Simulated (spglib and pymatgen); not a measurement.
Space group Cmmm (No. 65); a = 4.051 Å, b = 21.445 Å, c = 4.063 Å, α = β = γ = 90.00°

```tsv
atom	site	symmetry	x	y	z
Ho	4j	m2m	0.5000	0.3314	0.5000
Ni	4i	m2m	0.0000	0.3893	0.0000
Ge	4i	m2m	0.0000	0.2836	0.0000
Ge	4j	m2m	0.5000	0.0574	0.5000
Ge	4i	m2m	0.0000	0.0576	0.0000
```

Q: Which lines does a powder of this crystal give with neutron radiation (λ = 1.5401 Å)?

A: Simulated powder pattern, neutron, λ = 1.5401 Å (kinematic, ideal powder, no thermal factors, coherent scattering alone; the 30 strongest lines at most, above 1 %, up to 2θ = 90°):

| 2θ (°) | I/Imax (%) | hkl |
|---|---|---|
| 21.85 | 9.5 | (001) |
| 33.35 | 19 | (061) |
| 33.39 | 7.3 | (080) |
| 33.62 | 100 | (131) |
| 36.74 | 6.4 | (170) |
| 40.26 | 7.2 | (081) |
| 43.15 | 10 | (171) |
| 44.04 | 32 | (190) |
| 44.55 | 42 | (002) |
| 44.69 | 42 | (200) |
| 47.91 | 9.7 | (0 10 1) |
| 49.68 | 53 | (191) |
| 56.16 | 12 | (0 12 1) |
| 56.80 | 5.8 | (082) |
| 56.89 | 15 | (261) |
| 56.92 | 5.8 | (280) |
| 57.05 | 8.8 | (1 11 1) |
| 61.70 | 7.1 | (281) |
| 64.44 | 34 | (192) |
| 64.94 | 46 | (202) |
| 67.59 | 11 | (2 10 1) |
| 74.00 | 24 | (1 15 1) |
| 74.47 | 16 | (2 12 1) |
| 75.02 | 7.9 | (282) |
| 75.05 | 27 | (133) |
| 75.25 | 27 | (331) |
| 80.53 | 16 | (0 18 0) |
| 81.91 | 13 | (390) |
| 85.85 | 25 | (193) |
| 86.05 | 25 | (391) |

Structure: Materials Project mp-1079921, relaxed with DFT. By spglib and pymatgen, symprec 0.01 Å.
